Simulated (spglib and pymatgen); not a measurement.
Simulated powder pattern, Co Kα, λ = 1.79026 Å (kinematic, ideal powder, no thermal factors, no anomalous dispersion; the 14 strongest lines at most, above 1 %, up to 2θ = 90°):

| 2θ (°) | I/Imax (%) |
|---|---|
| 17.93 | 36 |
| 29.48 | 100 |
| 34.72 | 15 |
| 42.18 | 32 |
| 46.18 | 4.7 |
| 52.30 | 40 |
| 55.74 | 8.6 |
| 61.19 | 20 |
| 64.32 | 7.9 |
| 69.36 | 21 |
| 77.12 | 6.6 |
| 79.96 | 5.0 |
| 84.64 | 24 |
| 87.43 | 4.1 |

Q: To which candidate does the pattern belong?
(A) Cs2KPbF6, Fm-3m (No. 225), a = b = c = 9.7270 Å, α = β = γ = 90.00°
(B) Cs2PbClF6, Fm-3m (No. 225), a = b = c = 9.9494 Å, α = β = γ = 90.00°
(C) Cs2NaPbF6, Fm-3m (No. 225), a = b = c = 9.3123 Å, α = β = γ = 90.00°

A: B, Cs2PbClF6, Fm-3m (No. 225), a = b = c = 9.9494 Å, α = β = γ = 90.00°

Other candidates: Cs2NaPbF6, DFT-relaxed, Materials Project mp-989556; Cs2KPbF6, DFT-relaxed, Materials Project mp-989585.

Structure: Materials Project mp-989549, relaxed with DFT. By spglib and pymatgen, symprec 0.01 Å.
